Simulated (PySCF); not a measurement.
The same groups moved round the core (styrene silyl+vinyl). All species are isolated molecules in the gas phase. One relaxed conformer stands for each flexible species; it need not be the lowest. Strings in code marks are SMILES.

Calculation: PySCF with B3LYP-D3(BJ)/def2-TZVP // B3LYP-D3(BJ)/def2-SVP. B3LYP has the VWN-RPA correlation part, as in Gaussian. Delta-SCF ions had no search for a lower state. 

| species | LUMO (eV) | vertical ionisation energy (Delta-SCF) (eV) |
|---|---|---|
| `c1cc(C(=C)C=C)ccc1[SiH3]` (C–C–C–C torsion -170°, C–C–C–C torsion -127°) | -1.40 | 8.15 |
| `C=C(c1cc([SiH3])ccc1)C=C` (C–C–C–C torsion 171°, C–C–C–C torsion 126°) | [?] | 8.18 |
| `c1(/C(C=C)=C\[SiH3])ccccc1` (C–C–C–C torsion -174°, C–C–C–C torsion -118°) | -1.58 | [?] |
| `c1cccc(c1)/C=C(\C=C)[SiH3]` (C–C–C–Si torsion -18°, C–C–C–C torsion 148°) | [?] | 7.87 |
| `C=C/C=C/c1ccc([SiH3])cc1` (C–C–C–C torsion 180°, C–C–C–C torsion -2°) | -1.94 | 7.64 |
| `C(/C=C/c1cc(ccc1)[SiH3])=C` (C–C–C–C torsion -180°, C–C–C–C torsion 1°) | [?] | 7.65 |
| `C=C/C=C\c1cccc([SiH3])c1` (C–C–C–C torsion -175°, C–C–C–C torsion -146°) | -1.67 | 7.83 |
| `C=C/C=C/c1ccccc1[SiH3]` (C–C–C–C torsion 180°, C–C–C–C torsion -11°) | -1.90 | 7.67 |

Complete the blanks.


- `C=C(c1cc([SiH3])ccc1)C=C` (C–C–C–C torsion 171°, C–C–C–C torsion 126°), LUMO (eV): -1.32
- `c1(/C(C=C)=C\[SiH3])ccccc1` (C–C–C–C torsion -174°, C–C–C–C torsion -118°), vertical ionisation energy (Delta-SCF) (eV): 8.21
- `c1cccc(c1)/C=C(\C=C)[SiH3]` (C–C–C–Si torsion -18°, C–C–C–C torsion 148°), LUMO (eV): -1.79
- `C(/C=C/c1cc(ccc1)[SiH3])=C` (C–C–C–C torsion -180°, C–C–C–C torsion 1°), LUMO (eV): -1.85
